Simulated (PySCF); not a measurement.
Gas-phase reaction: i-Si4H10 → 2 SiH3 + 2 SiH2

Method: PySCF energies plus ideal-gas RRHO corrections (1 bar). † marks an energy on the PBE0/def2-TZVP geometry and frequencies; other levels use their own. Open shells (unrestricted): SiH3 (multiplicity 2); the rest are closed-shell singlets. B3LYP is the form with VWN-RPA correlation.

PBE0/def2-TZVP gives ΔH°(298 K) = 800 kJ.

Q: What do PBE0/def2-SVP†, r2SCAN/def2-TZVP†, B3LYP/def2-TZVP† give?

A: PBE0/def2-SVP†: 803 kJ; r2SCAN/def2-TZVP†: 809 kJ; B3LYP/def2-TZVP†: 729 kJ. For scale, ΔH°(298 K) is 800 kJ at this level, 777 kJ at ωB97M-V/def2-TZVP†, and runs from 636 to 894 kJ over the 17 levels computed († marks an energy on the PBE0/def2-TZVP geometry).
